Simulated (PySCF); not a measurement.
Gas-phase reaction: SnO + OH = SnO2 + H

Computed with PySCF and rigid-rotor harmonic-oscillator thermochemistry at 1 bar. † marks an energy on the PBE0/def2-TZVP geometry and frequencies; other levels use their own. CCSD(T) freezes the core. Open shells (unrestricted): OH (multiplicity 2), H (multiplicity 2); the rest are closed-shell singlets. Spin-orbit splitting is ignored; it lowers the true energy and changes the entropy of OH. Sn: scalar-relativistic def2 core potential, no spin-orbit coupling. SnO2: computed as isolated molecules; such fragments, hydroxides, amides, oligomers or adducts are transient or little studied in the gas. CCSD(T) isn't extrapolated to the basis-set limit. Warning, large T1 diagnostic: SnO, SnO2 (CCSD(T)/def2-SVP†).

CCSD(T)/def2-SVP† gives ΔH°(298 K) = 232 kJ.

Problem. What do ωB97M-V/def2-TZVP†, PBE/def2-SVP, r2SCAN/def2-TZVP† give?

Solution. ωB97M-V/def2-TZVP†: 199 kJ; PBE/def2-SVP: 164 kJ; r2SCAN/def2-TZVP†: 174 kJ. For scale, ΔH°(298 K) is 232 kJ at this level, 199 kJ at ωB97M-V/def2-TZVP†, and runs from 120 to 296 kJ over the 18 levels computed.
